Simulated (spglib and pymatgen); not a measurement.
Space group Pbca (No. 61); a = 7.897 Å, b = 15.236 Å, c = 8.228 Å, α = β = γ = 90.00°

```tsv
atom	site	symmetry	x	y	z
Eu	8c	1	0.2764	0.3907	0.0517
I	8c	1	0.1622	0.2974	0.3938
I	8c	1	0.4939	0.0341	0.2313
```

All I atoms are moved by 0.15 Å along [010], the rest is kept.

**Question.** Give the symmetry of the changed crystal and its independent sites.

**Answer.** Orthorhombic, point group mm2 (order 4, from 8), Pearson symbol oP24. (No energy is implied.) Sites in one of the equivalent settings:

Space group Pca2₁ (No. 29); a = 7.897 Å, b = 8.228 Å, c = 15.236 Å, α = β = γ = 90.00°

```json
[
 {"atom": "Eu", "site": "4a", "symmetry": "1", "x": "0.2764", "y": "0.3017", "z": "0.1093"},
 {"atom": "Eu", "site": "4a", "symmetry": "1", "x": "0.7764", "y": "0.1983", "z": "0.3907"},
 {"atom": "I", "site": "4a", "symmetry": "1", "x": "0.1622", "y": "0.6438", "z": "0.1928"},
 {"atom": "I", "site": "4a", "symmetry": "1", "x": "0.1622", "y": "0.1438", "z": "0.2875"},
 {"atom": "I", "site": "4a", "symmetry": "1", "x": "0.4939", "y": "0.4813", "z": "0.4560"},
 {"atom": "I", "site": "4a", "symmetry": "1", "x": "0.9939", "y": "0.0187", "z": "0.0243"}
]
```

Structure: Materials Project mp-570799, relaxed with DFT. Worked out with spglib and pymatgen to 0.01 Å.
